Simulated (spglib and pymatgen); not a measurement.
## CaNdAl3O7 structure problem

Space group Cmm2 (No. 35); a = 10.9794 Å, b = 11.1384 Å, c = 5.1638 Å, α = 90.00°, β = 90.00°, γ = 90.00°

```tsv
atom	site	symmetry	x	y	z
Ca	4d	.m.	0.3403	0.0000	0.5161
Nd	4e	m..	0.0000	0.1634	0.4905
Al	4d	.m.	0.1454	0.0000	0.9592
Al	4e	m..	0.0000	0.3583	0.0424
Al	4c	..2	0.2500	0.2500	0.9958
O	8f	1	0.2114	0.1253	0.8005
O	8f	1	0.1237	0.2834	0.1962
O	4d	.m.	0.1370	0.0000	0.2976
O	4e	m..	0.0000	0.3550	0.7051
O	2b	mm2	0.0000	0.5000	0.1888
O	2a	mm2	0.0000	0.0000	0.8110
```

Problem. Which reflections appear in the electron diffraction pattern down [1 -1 0]?

Solution. one of each Friedel pair, out to 0.51 1/Å (kinematic intensities, thin crystal, no double diffraction; above 0.5 % of the strongest):

```tsv
hkl	g (1/Å)	d (Å)	I (%)
110	0.128	7.819	7.7
001	0.194	5.164	10
111	0.232	4.309	6.5
1 1 -1	0.232	4.309	6.5
220	0.256	3.910	14
221	0.321	3.117	61
2 2 -1	0.321	3.117	61
330	0.384	2.606	10
002	0.387	2.582	77
112	0.408	2.452	24
1 1 -2	0.408	2.452	24
331	0.430	2.327	40
3 3 -1	0.430	2.327	40
222	0.464	2.154	11
2 2 -2	0.464	2.154	11
440	0.512	1.955	100
```

The structure is the DFT-relaxed one (GGA, GGA+U or r2SCAN) of Materials Project entry mp-1227115. Analysis: spglib and pymatgen, 0.01 Å.
